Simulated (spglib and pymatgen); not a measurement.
Space group Pm-3m (No. 221); a = b = c = 4.6902 Å, α = β = γ = 90.00°

```
atom  site  symmetry       x       y       z
----  ----  --------  ------  ------  ------
Sc      3c    4/mm.m  0.0000  0.5000  0.5000
Tl      1a      m-3m  0.0000  0.0000  0.0000
B       1b      m-3m  0.5000  0.5000  0.5000
```

In a 2×2×2 supercell of the conventional cell, repeated periodically, the Tl atom at (0.0000, 0.0000, 0.0000) of the first cell is replaced by Y; no atom relaxes.

Question: Which space group has the crystal after this change?

Answer: Cubic, point group m-3m (order 48, from 48), Pearson symbol cP40. (No energy is implied.) Sites in one of the equivalent settings:

Space group Pm-3m (No. 221); a = 9.380 Å, b = 9.380 Å, c = 9.380 Å, α = 90.00°, β = 90.00°, γ = 90.00°

| atom | site | symmetry | x | y | z |
|---|---|---|---|---|---|
| Sc | 12i | m.m2 | 0.0000 | 0.2500 | 0.2500 |
| Sc | 12j | m.m2 | 0.2500 | 0.2500 | 0.5000 |
| Y | 1a | m-3m | 0.0000 | 0.0000 | 0.0000 |
| Tl | 3d | 4/mm.m | 0.0000 | 0.0000 | 0.5000 |
| Tl | 3c | 4/mm.m | 0.0000 | 0.5000 | 0.5000 |
| Tl | 1b | m-3m | 0.5000 | 0.5000 | 0.5000 |
| B | 8g | .3m | 0.2500 | 0.2500 | 0.2500 |

The structure is the DFT-relaxed one (GGA, GGA+U or r2SCAN) of Materials Project entry mp-10140. Analysis: spglib and pymatgen, 0.01 Å.
